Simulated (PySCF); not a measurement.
Gas-phase reaction: As4 + 6 H2 = 4 AsH3

Energies from PySCF, thermal terms from the rigid-rotor harmonic-oscillator model, ideal gas at 1 bar. † marks an energy on the PBE0/def2-TZVP geometry and frequencies. MP2 freezes the core. All species are closed-shell singlets. B3LYP is the form with VWN-RPA correlation. As: all electrons, no relativistic terms. MP2 isn't extrapolated to the basis-set limit.

| level | ΔH°(298 K), kJ |
|---|---|
| B3LYP/def2-TZVP† | 57 |
| MP2/def2-TZVPP† | 183 |
| r2SCAN/def2-TZVP† | 96 |
| LDA/def2-TZVP† | (withheld) |
| ωB97X-V/def2-TZVP† | (withheld) |

### Question
What belongs in the gaps?

### Answer

- LDA/def2-TZVP†, ΔH°(298 K), kJ: 27
- ωB97X-V/def2-TZVP†, ΔH°(298 K), kJ: 26
